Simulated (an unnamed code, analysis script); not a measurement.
## Easy axis and orbital moments of NiN2: cost of one run

unnamed code; unnamed-code DFT on spinors with self-consistent spin-orbit coupling, moments typed along an axis; PBE+U, PAW set soft_1; PAW set soft_1. The cell holds 6 atoms.

Contents of input.yaml:

```yaml
crystal:
  lattice:
    - [4.540536, 0.0, 0.0]
    - [0.0, 5.089186, 0.0]
    - [0.0, 0.0, 2.488934]
  atoms:
    - { symbol: Ni, position: [0.0, 0.0, 0.0], spin: 0.83, spin_axis: [-1.0, 0.0, 0.0] }
    - { symbol: Ni, position: [0.5, 0.5, 0.5], spin: 0.83, spin_axis: [-1.0, 0.0, 0.0] }
    - { symbol: "N", position: [0.1879, 0.355, 0.038] }
    - { symbol: "N", position: [0.8121, 0.645, 0.038] }
    - { symbol: "N", position: [0.3121, 0.855, 0.538] }
    - { symbol: "N", position: [0.6879, 0.145, 0.538] }
kpoints:
  mp_grid: { grid: [6, 5, 10] }
hamiltonian:
  xc: pbe
  hubbard:
    projectors: ortho-atomic
    sites: [{ species: Ni, l: d, u_eff: 6.0 }]
  pseudopotentials: { kind: paw_fr, paw: { folder: soft_1 } }
scf:
  occupations: { method: fermi_dirac, width: 0.02 }
  max_iter: 120
  convergence: { dr2_threshold: 1.0e-08 }
basis:
  ecutwfc: 420.0
magnetization:
  noncollinear: true
  spin_orbit: true
output:
  hubbard: { sites: [{ species: Ni, l: d }] }
```

The run is started by

```console
dft run input.yaml --threads 1 --pin off --max-ram 2048MiB --backend cpu --events-out ev --progress --plain --runs-dir out
```

For reference, a run of the same kind (6 atoms, 88 k-points, 68 bands, 1,119 plane waves and two-component spinors; 37 SCF cycles) took 6.4 min and 1 GiB on the same hardware.

What time and memory should one allow on 1 thread of Arm Neoverse V2, shared host?

A cutoff of 420 eV is a sphere of radius 10.5 Å⁻¹, so a cell of 58 Å³ holds about V·G³/6π² = 1,124 plane waves. Symmetry cuts the 6×5×10 mesh from 300 to 120 points. The run has 120 k-points, 68 bands, 1,119 plane waves and two-component spinors. Taking the work of a cycle as k-points × spins × bands × plane waves, that is 1.4 times the reference, or 8.8 min at the reference's 37 cycles. The run needed 39 SCF cycles, which makes it about 9.3 min. One copy of the wavefunctions takes 0.27 GiB at 16 bytes a coefficient, against 0.2 GiB in the reference; grids, projectors and work arrays come on top. Measured: about 9.6 min, with a peak of 1.3 GiB. The estimate holds within 25 %.

[Logs and program files are shortened in this print: banners, set-up blocks, solver, clock and traceback lines can be left out without a mark of their own.]

[Logs are printed without paths, hosts, clocks, repeated set-up lines and the standing remarks that a program may print on its own settings, such as how far it seeks lower states.]

[Hosts, paths, dates, database ids (printed as entryN), source tags and the programs' standing remarks are cut or masked in the printed files.]
